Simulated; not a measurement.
## CaCu3 (built on the sites of a database entry of MgAg3): from the cell to its phonons

Task: relax CaCu3 (built on the sites of a database entry of MgAg3), then find its harmonic phonons.

Program: an electronic-structure code. Level of theory: DFT PBEsol, scalar-relativistic, plane waves, PAW. Results are calculated unless marked as measured.

The structure was built from a prototype and need not be the compound's stable phase.

### 1. Starting point

Symmetry: Pm-3m, No. 221, cubic system. The conventional cell has a = 4.145 Å, b = 4.145 Å, c = 4.145 Å, α = 90.00°, β = 90.00°, γ = 90.00°. Nearest to Ca lie 12 Cu at 2.93 Å. Nearest to Cu lie 4 Ca at 2.93 Å and 8 Cu at 2.93 Å. Farther neighbours are not listed.

Structure file:

```cif
data_structure
_symmetry_space_group_name_H-M 'Pm-3m'
_symmetry_Int_Tables_number 221
_cell_length_a 4.1455
_cell_length_b 4.1455
_cell_length_c 4.1455
_cell_angle_alpha 90.000
_cell_angle_beta 90.000
_cell_angle_gamma 90.000
_cell_volume 71.24
loop_
_atom_site_label
_atom_site_type_symbol
_atom_site_symmetry_multiplicity
_atom_site_Wyckoff_symbol
_atom_site_fract_x
_atom_site_fract_y
_atom_site_fract_z
_atom_site_occupancy
Ca1 Ca 1 a 0.00000 0.00000 0.00000 1
Cu1 Cu 3 c 0.00000 0.50000 0.50000 1
```

### 2. Bringing the structure to rest, k-mesh 8×8×8

The cell and atoms are relaxed, since residual forces and stress would shift the frequencies.

input.yaml reads:

```yaml
crystal:
  lattice:
    - [4.14547, 0.0, 0.0]
    - [0.0, 4.14547, 0.0]
    - [0.0, 0.0, 4.14547]
  atoms:
    - { symbol: Ca, position: [0.0, 0.0, 0.0] }
    - { symbol: Cu, position: [0.0, 0.5, 0.5] }
    - { symbol: Cu, position: [0.5, 0.0, 0.5] }
    - { symbol: Cu, position: [0.5, 0.5, 0.0] }
kpoints:
  mp_grid: { grid: [8, 8, 8] }
hamiltonian:
  xc: pbesol
scf:
  occupations: { method: gaussian, width: 0.1 }
output:
  forces: true
  stress: true
  eigenvalues: true
relax:
  adjacent_minimum: "off"
  f_tol: 0.005
  max_steps: 80
  cell: { stress_tol: 0.05 }
```

Command:

```console
> dft run input.yaml --threads 8 --pin off --max-ram 14336MiB --backend cpu --events-out ev --progress --plain --runs-dir out
```

Numbers of over 12 decimals in the logs are rounded to 6 here.

What it wrote:

```text
Engine: dft, aarch64-unknown-linux-gnu
Pseudopotentials: kind: paw
Pseudopotential: Ca, paw, valence charge 10, recommended cutoff 420 eV (normal), Ca.paw
Pseudopotential: Cu, paw, valence charge 19, recommended cutoff 420 eV (normal), Cu.paw
Functional definition: PBEsol
  exchange = pbesol_x
  correlation = pbesol_c
Crystal: 4 atoms, lattice volume = 71.240 Å³
Basis set: ecut = 420 eV, 1357 PW (Γ), exchange–correlation on 60×60×60 points (8 copies of the dense FFT grid, shifted against one another)
Bands: 41, of which v1, the nominal top of the filled ones, is band 34 counted from 1 (33 counted from 0)
Symmetry: 48 space group operations
Space group: Pm-3m (ITA 221), of the structure as read, at distance tolerance 4.1e-5 Å
k-points: 35 of 512
Non-local potential: Ca, projectors of the file, l = 0: 3, l = 1: 2, l = 2: 2
Non-local potential: Cu, projectors of the file, l = 0: 3, l = 1: 2, l = 2: 3, l = 3: 1
PAW form: soft (Blöchl's): semilocal exchange-correlation on the pseudo side does not see the compensation charge
PAW frozen core: Ca, regenerated for the run's functional, and the local potential with it (the file was generated under x = pbe(κ = 0.804, μ = 0.219515), c = pbe(β = 0.066725))
PAW frozen core: Cu, regenerated for the run's functional, and the local potential with it (the file was generated under x = pbe(κ = 0.804, μ = 0.219515), c = pbe(β = 0.066725))
PAW one-centre angular grid: Ca, 110 points (default); XC on 64 Gauss nodes
PAW one-centre angular grid: Cu, 590 points (default); XC on 64 Gauss nodes
Initial density: superposition of atomic densities (neutral atoms: chi_scale 0, normalization atom), corrected by the library's trained network
Initial wavefunctions: pseudopotential atomic-orbital guess
Functional: x = pbesol(κ = 0.804, μ = 0.123457), c = pbesol(β = 0.046)
SCF iter   1: F=—  HF=-21559.005759 eV  |F-HF|=—  |Δ(HF+E_count)|=         —  Δρ=1.76e-2  dr2=1.32e-1  ethr=1.77e-3  ⟨swp⟩=7.9  Hψ=6222  notcnv=0
preconditioner: auto → Kerker (q_TF=auto, 2.701 Å⁻¹)  [metal: Δε(μ)=0.023 eV  Ē_g=8.909 eV  σ=0.100 eV  W_gap=0.13  n_scr=26 (ndim 8)  ℏωp=28.2 eV  f_vac=0.000  D(μ)=1.93/eV (n_scr^D=18)]
SCF iter   2: F=—  HF=-21558.980867 eV  |F-HF|=—  |Δ(HF+E_count)|=   2.49e-2  Δρ=3.44e-3  dr2=7.09e-3  ethr=1.97e-4  ⟨swp⟩=2.0  Hψ=2419  notcnv=0  defer=41
SCF iter   3: F=—  HF=-21558.979246 eV  |F-HF|=—  |Δ(HF+E_count)|=   1.62e-3  Δρ=2.11e-3  dr2=2.95e-3  ethr=1.06e-5  ⟨swp⟩=1.4  Hψ=1388  notcnv=0  defer=41
SCF iter   4: F=—  HF=-21558.978395 eV  |F-HF|=—  |Δ(HF+E_count)|=   8.51e-4  Δρ=3.40e-4  dr2=4.47e-5  ethr=4.41e-6  ⟨swp⟩=2.4  Hψ=1936  notcnv=0  defer=41
SCF iter   5: F=—  HF=-21558.978483 eV  |F-HF|=—  |Δ(HF+E_count)|=   8.84e-5  Δρ=1.21e-4  dr2=1.17e-5  ethr=6.67e-8  ⟨swp⟩=2.0  Hψ=2545  notcnv=0  defer=41
SCF iter   6: F=—  HF=-21558.978509 eV  |F-HF|=—  |Δ(HF+E_count)|=   2.53e-5  Δρ=2.88e-5  dr2=8.39e-7  ethr=1.74e-8  ⟨swp⟩=2.3  Hψ=1808  notcnv=0  defer=41
SCF iter   7: F=-21558.978508 eV  HF=-21558.978508 eV  |F-HF|=2.26e-8  |Δ(HF+E_count)|=   1.52e-7  Δρ=6.84e-6  dr2=5.21e-8  ethr=1.49e-10  ⟨swp⟩=7.7  Hψ=5999  notcnv=0
SCF 1 converged in 7 iterations: F = -21558.978508 eV  dr2 = 5.21e-8
  greatest PAW one-centre occupation: 1.000 electrons in one spin orbital (limit 2), on the Cu atom at site 3 (counted from 0), in its partial waves of l = 0
relax step   1: F+E_penalty+E_count = -21558.97850845 eV  Δ(F+E_penalty+E_count) = +0.000e0 eV  max|allowed force component| = 6.745e-29 eV/Å  Δτ_max = 0.0000 Å  P = -7.105 GPa  Ω = 71.240 Å³  (7 SCF iters, dr2 threshold 1.00e-7 eV, accepted)
Crystal: 4 atoms, lattice volume = 61.320 Å³
Basis set: ecut = 420 eV, 1213 PW (Γ), exchange–correlation on 60×60×60 points (8 copies of the dense FFT grid, shifted against one another)
Initial density: handed on by an earlier stage of this run
Initial wavefunctions: those handed on with the density
SCF iter   1: F=—  HF=-21559.613237 eV  |F-HF|=—  |Δ(HF+E_count)|=         —  Δρ=7.57e-2  dr2=2.83e0  ethr=3.10e-3  ⟨swp⟩=4.7  Hψ=4554  notcnv=0
preconditioner: auto → Kerker (q_TF=auto, 2.769 Å⁻¹)  [metal: Δε(μ)=0.036 eV  Ē_g=9.127 eV  σ=0.100 eV  W_gap=0.20  n_scr=26 (ndim 8)  ℏωp=30.4 eV  f_vac=0.000  D(μ)=2.75/eV (n_scr^D=26)]
SCF iter   2: F=—  HF=-21559.261598 eV  |F-HF|=—  |Δ(HF+E_count)|=   3.52e-1  Δρ=1.76e-2  dr2=2.67e-1  ethr=3.10e-3  ⟨swp⟩=2.3  Hψ=2108  notcnv=0  defer=49
SCF iter   3: F=—  HF=-21559.200422 eV  |F-HF|=—  |Δ(HF+E_count)|=   6.12e-2  Δρ=1.04e-2  dr2=9.61e-2  ethr=3.98e-4  ⟨swp⟩=2.0  Hψ=1586  notcnv=0  defer=49
SCF iter   4: F=—  HF=-21559.183940 eV  |F-HF|=—  |Δ(HF+E_count)|=   1.65e-2  Δρ=2.33e-3  dr2=5.99e-3  ethr=1.43e-4  ⟨swp⟩=2.0  Hψ=2080  notcnv=0  defer=49
SCF iter   5: F=—  HF=-21559.183649 eV  |F-HF|=—  |Δ(HF+E_count)|=   2.91e-4  Δρ=5.53e-4  dr2=3.17e-4  ethr=8.94e-6  ⟨swp⟩=2.1  Hψ=2216  notcnv=0  defer=49
SCF iter   6: F=—  HF=-21559.183627 eV  |F-HF|=—  |Δ(HF+E_count)|=   2.18e-5  Δρ=1.82e-4  dr2=4.40e-5  ethr=4.72e-7  ⟨swp⟩=2.1  Hψ=2039  notcnv=0  defer=49
SCF iter   7: F=—  HF=-21559.183614 eV  |F-HF|=—  |Δ(HF+E_count)|=   1.37e-5  Δρ=4.83e-5  dr2=1.85e-6  ethr=6.57e-8  ⟨swp⟩=2.1  Hψ=2136  notcnv=0  defer=49
SCF iter   8: F=-21559.183613 eV  HF=-21559.183613 eV  |F-HF|=2.99e-8  |Δ(HF+E_count)|=   5.80e-7  Δρ=1.13e-5  dr2=8.98e-8  ethr=5.97e-10  ⟨swp⟩=8.6  Hψ=5910  notcnv=0
SCF 2 converged in 8 iterations: F = -21559.183613 eV  dr2 = 8.98e-8
relax step   2: F+E_penalty+E_count = -21559.18361305 eV  Δ(F+E_penalty+E_count) = -2.051e-1 eV  max|allowed force component| = 3.496e-29 eV/Å  Δτ_max = 0.0000 Å  P = +1.913 GPa  Ω = 61.320 Å³  energy of the carried Pulay correction = +2.828e-3 eV  (8 SCF iters, dr2 threshold 4.00e-7 eV, accepted)
Crystal: 4 atoms, lattice volume = 63.186 Å³
Basis set: ecut = 420 eV, 1237 PW (Γ), exchange–correlation on 60×60×60 points (8 copies of the dense FFT grid, shifted against one another)
iter 1 solved again at ethr=1.61e-4 eV; its pass at ethr=3.10e-3 eV (dr2=1.08e-1 eV) is discarded
SCF iter   1: F=—  HF=-21559.210205 eV  |F-HF|=—  |Δ(HF+E_count)|=         —  Δρ=1.45e-2  dr2=1.08e-1  ethr=1.61e-4  ⟨swp⟩=1.0  Hψ=6021  notcnv=0
preconditioner: auto → Kerker (q_TF=auto, 2.755 Å⁻¹)  [metal: Δε(μ)=0.027 eV  Ē_g=9.622 eV  σ=0.100 eV  W_gap=0.15  n_scr=26 (ndim 8)  ℏωp=29.9 eV  f_vac=0.000  D(μ)=1.81/eV (n_scr^D=18)]
SCF iter   2: F=—  HF=-21559.194641 eV  |F-HF|=—  |Δ(HF+E_count)|=   1.56e-2  Δρ=2.42e-3  dr2=6.96e-3  ethr=1.61e-4  ⟨swp⟩=2.0  Hψ=2193  notcnv=0
SCF iter   3: F=—  HF=-21559.191999 eV  |F-HF|=—  |Δ(HF+E_count)|=   2.64e-3  Δρ=2.08e-3  dr2=4.56e-3  ethr=1.04e-5  ⟨swp⟩=2.0  Hψ=1915  notcnv=0
SCF iter   4: F=—  HF=-21559.191136 eV  |F-HF|=—  |Δ(HF+E_count)|=   8.63e-4  Δρ=6.57e-4  dr2=3.19e-4  ethr=6.81e-6  ⟨swp⟩=2.2  Hψ=1880  notcnv=0
SCF iter   5: F=—  HF=-21559.191159 eV  |F-HF|=—  |Δ(HF+E_count)|=   2.24e-5  Δρ=1.75e-4  dr2=4.27e-5  ethr=4.77e-7  ⟨swp⟩=2.1  Hψ=2136  notcnv=0
SCF iter   6: F=—  HF=-21559.191152 eV  |F-HF|=—  |Δ(HF+E_count)|=   6.13e-6  Δρ=4.97e-5  dr2=1.84e-6  ethr=6.37e-8  ⟨swp⟩=2.0  Hψ=1979  notcnv=0
SCF iter   7: F=-21559.191152 eV  HF=-21559.191152 eV  |F-HF|=4.04e-8  |Δ(HF+E_count)|=   4.40e-7  Δρ=1.32e-5  dr2=1.21e-7  ethr=5.97e-10  ⟨swp⟩=5.3  Hψ=5566  notcnv=0
SCF 3 converged in 7 iterations: F = -21559.191152 eV  dr2 = 1.21e-7
relax step   3: F+E_penalty+E_count = -21559.19115197 eV  Δ(F+E_penalty+E_count) = -7.539e-3 eV  max|allowed force component| = 1.753e-28 eV/Å  Δτ_max = 0.0000 Å  P = -0.454 GPa  Ω = 63.186 Å³  energy of the carried Pulay correction = +2.264e-3 eV  (7 SCF iters, dr2 threshold 4.00e-7 eV, accepted)
[...]
relax step   4: F+E_penalty+E_count = -21559.19180651 eV  Δ(F+E_penalty+E_count) = -6.545e-4 eV  max|allowed force component| = 4.260e-29 eV/Å  Δτ_max = 0.0000 Å  P = -0.020 GPa  Ω = 62.819 Å³  energy of the carried Pulay correction = +2.374e-3 eV  (6 SCF iters, dr2 threshold 4.00e-7 eV, accepted)
Basis set: ecut = 420 eV, 1237 PW (Γ), exchange–correlation on 54×54×54 points (8 copies of the dense FFT grid, shifted against one another)
Initial wavefunctions: pseudopotential atomic-orbital guess (no wavefunctions were taken with the density)
iter 1 solved again at ethr=4.84e-6 eV; its pass at ethr=3.10e-3 eV (dr2=3.24e-3 eV) is discarded
SCF iter   1: F=—  HF=-21559.188934 eV  |F-HF|=—  |Δ(HF+E_count)|=         —  Δρ=2.29e-4  dr2=4.59e-6  ethr=4.84e-6  ⟨swp⟩=2.1  Hψ=8392  notcnv=0
eigensolver tolerance schedule: the retry pair's looser diagonalisation over-reported the residual by 705.06 of it (diagonalisation noise at an unbounded share of the residual, at the tolerance the schedule requests for it); recorded, not acted on — ethr = c·dr2/N_el stays at c = 1.0e-1
preconditioner: auto → Kerker (q_TF=auto, 2.758 Å⁻¹)  [metal: Δε(μ)=0.016 eV  Ē_g=9.536 eV  σ=0.100 eV  W_gap=0.09  n_scr=26 (ndim 8)  ℏωp=30.0 eV  f_vac=0.000  D(μ)=1.97/eV (n_scr^D=18)]
SCF iter   2: F=—  HF=-21559.188922 eV  |F-HF|=—  |Δ(HF+E_count)|=   1.17e-5  Δρ=1.98e-4  dr2=1.47e-5  ethr=6.86e-9  ⟨swp⟩=2.2  Hψ=2632  notcnv=0
SCF iter   3: F=—  HF=-21559.188921 eV  |F-HF|=—  |Δ(HF+E_count)|=   6.35e-7  Δρ=6.13e-5  dr2=1.28e-6  ethr=6.86e-9  ⟨swp⟩=2.0  Hψ=1834  notcnv=0
SCF iter   4: F=—  HF=-21559.188921 eV  |F-HF|=—  |Δ(HF+E_count)|=   4.50e-7  Δρ=5.38e-6  dr2=1.71e-8  ethr=1.92e-9  ⟨swp⟩=2.0  Hψ=2046  notcnv=0
SCF iter   5: F=—  HF=-21559.188921 eV  |F-HF|=—  |Δ(HF+E_count)|=   4.09e-8  Δρ=1.88e-6  dr2=1.32e-9  ethr=2.55e-11  ⟨swp⟩=2.0  Hψ=2611  notcnv=0
SCF iter   6: F=—  HF=-21559.188921 eV  |F-HF|=—  |Δ(HF+E_count)|=  7.20e-10  Δρ=4.57e-7  dr2=2.10e-10  ethr=1.98e-12  ⟨swp⟩=2.8  Hψ=2480  notcnv=0
SCF iter   7: F=-21559.188921 eV  HF=-21559.188921 eV  |F-HF|=3.64e-12  |Δ(HF+E_count)|=  4.00e-11  Δρ=8.23e-8  dr2=8.35e-12  ethr=1.00e-12  ⟨swp⟩=4.0  Hψ=4616  notcnv=0
SCF 5 converged in 7 iterations: F = -21559.188921 eV  dr2 = 8.35e-12
relax step   5: F+E_penalty+E_count = -21559.18892088 eV  Δ(F+E_penalty+E_count) = +2.886e-3 eV  max|allowed force component| = 4.049e-29 eV/Å  Δτ_max = 0.0000 Å  P = -0.007 GPa  Ω = 62.819 Å³  stress off target by 7.25e-3 GPa  SCF on the basis re-selected at this cell (its energy is not comparable with the rows above)  (7 SCF iters)
basis re-selected at this cell: Δ(F+E_penalty+E_count) = +2.886e-3 eV, ΔP = +0.013 GPa vs the last step (what re-selecting the basis moved, of the pressure what is left beyond the Pulay correction that the steps carried, after the strain that the cell walked since its last selection, with what the two solves' SCF thresholds leave and, on support functions, any second-order correction that the steps lacked; it is no measure of the basis error at this ecutwfc). The dense FFT grid was sized anew with the basis: this SCF ran on 27×27×27 points, the steps before it on 30×30×30, so part of this shift can come from that change (see relax.cell in the input reference). [rest of the remark cut]
SCF converged after 7 iterations
Free energy (F): -21559.188921 eV
Harris-Foulkes:  -21559.188921 eV  (|F-HF|=3.64e-12)
Internal energy: -21559.179073 eV  (E = F + TS)
E sigma→0 (E₀):  -21559.183997 eV
Entropy (-TS):   -0.009848 eV (-2.462 meV/atom)
Fermi energy:    12.776933 eV
--- Per-component energies (eV) ---
  E_band       = -1388.028978
  E_kinetic    = 1181.453859
  E_local      = -14715.398410  (includes V_loc(G=0)·N_el)
  E_nonlocal   = 1243.859687
  E_hartree    = 6419.585149
  E_xc         = -401.218088
  E_vxc        = -514.259491  (∫ρ·V_xc dr)
  E_paw        = -5721.010366  (= ΣΔE_a)
  E_vpaw       = -1422.856003  (= ΣTr[D̂ρ^β])
  E_aug_tail   = 0.000856  (compensation charges beyond the density's cutoff)
  E_ewald      = -9567.189161
  E_core_change = 0.737401  (= ΣΔE_core)
  E_smearing   = -0.009848  (= −TS)
  E_closure    = 0.000000  (closes the sum)
  Σ components = -21559.188921   (vs F -21559.188921, Δ=0.00e0)
--- Forces (eV/Å), atoms counted from 1 ---
  atom   1  Ca    -0.00000000     0.00000000     0.00000000
  atom   2  Cu     0.00000000     0.00000000     0.00000000
  atom   3  Cu     0.00000000     0.00000000    -0.00000000
  atom   4  Cu    -0.00000000    -0.00000000    -0.00000000
  max |Σ_I F_I| component: 1.28e-28 eV/Å
--- Stress (GPa, compression-positive) ---
       -0.007252       0.000000      -0.000000
        0.000000      -0.007252       0.000000
       -0.000000       0.000000      -0.007252
  P = ⅓ Tr σ = -0.0073 GPa (-0.073 kbar)
--- Band table (eV; the first three rows and the last of 35) ---
  k-point 0: bands = [... 30 lower, 10.7850, 10.7850, 14.5197, 14.5197, 14.5892, 14.5892, 14.5892, 17.9064, ... 3 higher]
  k-point 1: bands = [... 30 lower, 10.6763, 10.7850, 13.0876, 14.5348, 14.6177, 14.6177, 15.6929, 17.8912, ... 3 higher]
  k-point 2: bands = [... 30 lower, 10.4848, 10.7852, 11.5831, 14.5786, 14.6152, 14.6152, 16.5443, 17.8806, ... 3 higher]
  k-point 34: bands = [... 30 lower, 10.6466, 11.7802, 13.0038, 13.0038, 13.0038, 13.0410, 13.0410, 13.0410, ... 3 higher]
--- Relaxed structure (4 steps of the walk, 4 accepted, 1 SCFs on fresh bases) ---
  F+E_penalty+E_count = -21559.18892088 eV   max|allowed force component| = 4.049e-29 eV/Å   (the final SCF, on the basis selected at the relaxed cell)
  cell:  # Å, volume = 62.8190 Å³
    - [3.975243, 0, 0]
    - [0, 3.975243, 0]
    - [0, 0, 3.975243]
  atoms:
    - { symbol: Ca, position: [0, 0, 0] }
    - { symbol: Cu, position: [0, 0.5, 0.500000] }
    - { symbol: Cu, position: [0.5, 0, 0.500000] }
    - { symbol: Cu, position: [0.5, 0.5, 0] }
```

Run time: 8.7 s. Hardware: 8 threads of Arm Neoverse N1, shared host; peak memory 0.51 GiB; 59 s of CPU time.

The steps of the relaxation:

```tsv
step	energy less that of the first step (eV)	largest force component (eV/Å)	pressure (GPa)	volume (Å³)
1	0.0000	0.0000	-7.10	71.24
2	-0.2051	0.0000	1.91	61.32
3	-0.2126	0.0000	-0.45	63.19
4	-0.2133	0.0000	-0.02	62.82
5*	-0.2104	0.0000	-0.01	62.82
```

Relaxation steps marked * repeat the geometry before them on a plane-wave basis chosen anew for their cell, so energy and pressure can jump there.

Forces are held to the 48 operations that the run works with; a distortion that breaks them can't arise in this run.

```tsv
conventional cell, symmetrised	before	after	change
a (Å)	4.145	3.975	-4.1 %
b (Å)	4.145	3.975	-4.1 %
c (Å)	4.145	3.975	-4.1 %
volume (Å³/atom)	17.81	15.70	-11.8 %
```

Final coordinates:

```cif
data_structure
_symmetry_space_group_name_H-M 'P 1'
_symmetry_Int_Tables_number 1
_cell_length_a 3.9752
_cell_length_b 3.9752
_cell_length_c 3.9752
_cell_angle_alpha 90.000
_cell_angle_beta 90.000
_cell_angle_gamma 90.000
_cell_volume 62.82
loop_
_atom_site_label
_atom_site_type_symbol
_atom_site_fract_x
_atom_site_fract_y
_atom_site_fract_z
_atom_site_occupancy
Ca1 Ca 0.00000 0.00000 0.00000 1
Cu2 Cu 0.00000 0.50000 0.50000 1
Cu3 Cu 0.50000 0.00000 0.50000 1
Cu4 Cu 0.50000 0.50000 0.00000 1
```

This step gave:

| Item | Value |
| --- | --- |
| pressure | -0.007252 GPa |
| volume per atom | 15.70 Å³ |
| gap on the k-mesh | 0 eV |

In this step the volume went from 17.81 to 15.70 Å³/atom.

### 3. Relaxation, k-mesh 10×10×10

The relaxation is repeated from its end, on the mesh and smearing that suit the cell and gap now reached.

input.yaml, the sections that differ from step 2:

```yaml
crystal:
  lattice:
    - [3.9752433592, 0.0, 0.0]
    - [0.0, 3.9752433592, 0.0]
    - [0.0, 0.0, 3.9752433592]
  atoms:
    - { symbol: Ca, position: [0.0, 0.0, 0.0] }
    - { symbol: Cu, position: [0.0, 0.5, 0.5] }
    - { symbol: Cu, position: [0.5, 0.0, 0.5] }
    - { symbol: Cu, position: [0.5, 0.5, 0.0] }
kpoints:
  mp_grid: { grid: [10, 10, 10] }
# hamiltonian, scf, output, relax: as in step 2
```

What it wrote:

```text
[...]
Crystal: 4 atoms, lattice volume = 62.819 Å³
Basis set: ecut = 420 eV, 1237 PW (Γ), exchange–correlation on 54×54×54 points (8 copies of the dense FFT grid, shifted against one another)
Bands: 41, of which v1, the nominal top of the filled ones, is band 34 counted from 1 (33 counted from 0)
Symmetry: 48 space group operations
[...]
k-points: 56 of 1000
[...]
--- Relaxed structure (1 steps of the walk, 1 accepted, 1 SCFs on fresh bases) ---
[...]
cell:  # Å, volume = 62.8190 Å³
    - [3.9752433592, 0.0, 0.0]
    - [0.0, 3.9752433592, 0.0]
    - [0.0, 0.0, 3.9752433592]
  atoms:
    - { symbol: Ca, position: [0.0, 0.0, 0.0] }
    - { symbol: Cu, position: [0.0, 0.500000, 0.500000] }
    - { symbol: Cu, position: [0.500000, 0.0, 0.500000] }
    - { symbol: Cu, position: [0.500000, 0.500000, 0.0] }
[key lines of the parts left out:]
SCF converged after 9 iterations
Free energy (F): -21559.183865 eV
Fermi energy:    12.748682 eV
P = ⅓ Tr σ = 0.0046 GPa (0.046 kbar)
```

Wall time 5.4 s (8 threads); peak memory 0.5 GiB; 36 s of CPU time.

Little changed from the start: no atom moved by 0.005 Å and no cell edge by 0.1 %.

Numbers from this step:

- pressure: 0.004618 GPa

In this step the volume went from 15.70 to 15.70 Å³/atom.

### 4. Tight relaxation

Phonons need a cell at rest on their own settings, so the relaxation is repeated with tight tolerances on forces and stress on the k mesh and occupations of the first response run.

input.yaml, the sections that differ from step 3:

```yaml
scf:
  occupations: { method: methfessel_paxton, width: 0.15 }
relax:
  adjacent_minimum: "off"
  f_tol: 0.001
  max_steps: 60
  cell: { stress_tol: 0.01 }
# crystal, kpoints, hamiltonian, output: as in step 3
```

What it wrote:

```text
[...]
Crystal: 4 atoms, lattice volume = 62.819 Å³
Basis set: ecut = 420 eV, 1237 PW (Γ), exchange–correlation on 54×54×54 points (8 copies of the dense FFT grid, shifted against one another)
Bands: 41, of which v1, the nominal top of the filled ones, is band 34 counted from 1 (33 counted from 0)
Symmetry: 48 space group operations
[...]
k-points: 56 of 1000
[...]
--- Relaxed structure (1 steps of the walk, 1 accepted, 1 SCFs on fresh bases) ---
[...]
cell:  # Å, volume = 62.8190 Å³
    - [3.9752433592, 0.0, 0.0]
    - [0.0, 3.9752433592, 0.0]
    - [0.0, 0.0, 3.9752433592]
  atoms:
    - { symbol: Ca, position: [0.0, 0.0, 0.0] }
    - { symbol: Cu, position: [0.0, 0.500000, 0.500000] }
    - { symbol: Cu, position: [0.500000, 0.0, 0.500000] }
    - { symbol: Cu, position: [0.500000, 0.500000, 0.0] }
[key lines of the parts left out:]
SCF converged after 7 iterations
Free energy (F): -21559.179357 eV
Fermi energy:    12.746592 eV
P = ⅓ Tr σ = 0.0047 GPa (0.047 kbar)
```

The job ended after 5.3 s (8 threads; peak memory 0.51 GiB; 36 s of CPU time).

Little changed from the start: no atom moved by 0.005 Å and no cell edge by 0.1 %.

This step gave:

- pressure: 0.004719 GPa

The forces vanish by symmetry and the pressure is 0.005 GPa, within the tolerances set. The cell now holds 15.70 Å³/atom.

[end of part 1 of 2]

[Logs are printed without paths, hosts, clocks, repeated set-up lines and the standing remarks that a program may print on its own settings, such as how far it seeks lower states.]

[Hosts, paths, dates, database ids (printed as entryN), source tags and the programs' standing remarks are cut or masked in the printed files.]
